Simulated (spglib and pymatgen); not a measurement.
```cif
data_K8Mn4S8
_chemical_formula_sum 'K8 Mn4 S8'
_space_group_name_H-M_alt 'Ibam'
_space_group_IT_number 72
_space_group_name_Hall '-I 2 2c'
_cell_length_a 6.87277
_cell_length_b 12.65295
_cell_length_c 6.26852
_cell_angle_alpha 90.000
_cell_angle_beta 90.000
_cell_angle_gamma 90.000
loop_
_atom_site_label
_atom_site_type_symbol
_atom_site_symmetry_multiplicity
_atom_site_Wyckoff_symbol
_atom_site_fract_x
_atom_site_fract_y
_atom_site_fract_z
_atom_site_occupancy
K1 K 8 j 0.34123 0.14727 0.00000 1
Mn1 Mn 4 a 0.00000 0.00000 0.25000 1
S1 S 8 j 0.30489 0.39671 0.00000 1
```

Q: Decompose the zone-centre vibrations into irreducible representations and say which are IR or Raman active.

A: Point group mmm, 10 atoms in the primitive cell, 30 modes. Γ = 4Ag + 5B1g + 3B2g + 3B3g + 2Au + 3B1u + 5B2u + 5B3u. Acoustic: B1u + B2u + B3u. IR active: 2B1u + 4B2u + 4B3u. Raman active: 4Ag + 5B1g + 3B2g + 3B3g. Silent: 2Au. (Labels as in phonopy's character tables, standard setting.)

Structure: Materials Project mp-8713, relaxed with DFT. By spglib and pymatgen, symprec 0.01 Å.
